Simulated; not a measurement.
A self-consistent single point of a (001) slab of YN (parent structure as set up here; 6 atoms in the cell) with the unnamed code.

Method of the run: PBE (plane waves, PAW; the unnamed code).

```xyz
6
Lattice="3.6243 0.0000 0.0000 -1.8122 3.1388 0.0000 0.0000 0.0000 18.9193" Properties=species:S:1:pos:R:3 pbc="T T T"
Y      2.6088     0.0000    10.1516
Y      2.3199     2.2593     7.3839
Y      0.5078     0.8795    12.9193
N      1.7719     0.0000     6.0000
N      2.7384     1.5345    11.5354
N      0.9262     1.6042     8.7677
```

Reference input (self-consistent single point, DFT, PBE, plane waves, default PAW files): basis.ecutwfc = 30.9 Ry; kpoints.mp_grid.grid = 9 9 1; hamiltonian.xc = pbe; hamiltonian.pseudopotentials = {kind: paw}, with the files named one by one; scf.occupations.method = fermi_dirac; scf.occupations.width = 0.0037 Ry. This run's input differs from it in these lines:

Input for the unnamed code:
```diff
@@ -14,3 +14,3 @@
 basis:
-  ecutwfc: 30.9 Ry
+  ecutwfc: 46.3 Ry
 kpoints:
```

Output (repeated stretches shortened):

```
SCF iter   1: F=—  HF=-12700.589219 eV  |F-HF|=—  |Δ(HF+E_count)|=         —  Δρ=4.69e-2  dr2=5.22e1  ethr=1.77e-3  ⟨swp⟩=8.0  Hψ=6481  notcnv=0
all-band conjugate gradients solve this SCF's bands
preconditioner: auto → Resta (q_TF=auto, 2.125 Å⁻¹)
SCF iter   2: F=—  HF=-12781.868763 eV  |F-HF|=—  |Δ(HF+E_count)|=    8.13e1  Δρ=2.43e-1  dr2=2.34e3  ethr=1.77e-3  ⟨swp⟩=14.0  Hψ=8911  notcnv=0  defer=53  recentre
   [... lines left out ...]
SCF iter  11: F=—  HF=-12699.093145 eV  |F-HF|=—  |Δ(HF+E_count)|=   1.95e-4  Δρ=4.48e-5  dr2=8.21e-6  ethr=1.07e-7  ⟨swp⟩=2.1  Hψ=1887  notcnv=0
SCF iter  12: F=—  HF=-12699.093147 eV  |F-HF|=—  |Δ(HF+E_count)|=   1.31e-6  Δρ=2.15e-5  dr2=1.81e-6  ethr=1.71e-8  ⟨swp⟩=2.1  Hψ=1849  notcnv=0
SCF iter  13: F=—  HF=-12699.093147 eV  |F-HF|=—  |Δ(HF+E_count)|=   4.01e-7  Δρ=8.17e-6  dr2=2.36e-7  ethr=3.78e-9  ⟨swp⟩=2.2  Hψ=1606  notcnv=0
SCF iter  14: F=-12699.093147 eV  HF=-12699.093147 eV  |F-HF|=2.74e-8  |Δ(HF+E_count)|=   4.28e-8  Δρ=4.33e-6  dr2=4.04e-8  ethr=2.08e-10  ⟨swp⟩=11.6  Hψ=6465  notcnv=0
SCF 1 converged in 14 iterations: F = -12699.093147 eV  dr2 = 4.04e-8
Free energy (F): -12699.093147 eV
Internal energy: -12699.030855 eV  (E = F + TS)
E sigma→0 (E₀):  -12699.062001 eV
Entropy (-TS):   -0.062292 eV (-10.382 meV/atom)
Fermi energy:    2.289655 eV
--- Forces (eV/Å), atoms counted from 1 ---
  atom   1  Y     -1.03806762    -0.25105097    -0.56974353
  atom   2  Y      0.92227510    -0.00560756    -3.81100155
  atom   3  Y      1.15480599    -0.37396891     0.66889196
  atom   4  N      1.40917484     0.93099096     1.31955383
  atom   5  N     -0.64184486     3.59465501     1.94159934
  atom   6  N     -1.80645411    -3.89504513     0.45077334
--- Stress (GPa, compression-positive) ---
       -0.822156       0.323350      -2.676345
        0.323348       1.136658       4.079334
       -2.676343       4.079331       6.607318
  P = ⅓ Tr σ = 2.3073 GPa (23.073 kbar)
  The stress holds the Pulay correction. Without it, at fixed plane waves, as pw.x and ABINIT print it: P = 2.3045 GPa
```

The run converged in 14 iterations. Against the reference run the free energy falls by 2.4 meV/atom and the largest force stays at 4.317 eV/Å.

The starting cell was generated: these elements placed on a structure prototype, without a prior relaxation; it need not be a known phase or ordering of this composition. The slab is cut from that crystal, and its faces are unrelaxed. Spin polarisation is off, though cut faces can carry moments; the slab shows no gap. The two faces of this cut differ, and no dipole correction was used. Forces in this geometry exceed 1 eV/Å.

Cost on one core of a shared machine: roughly 50 s.
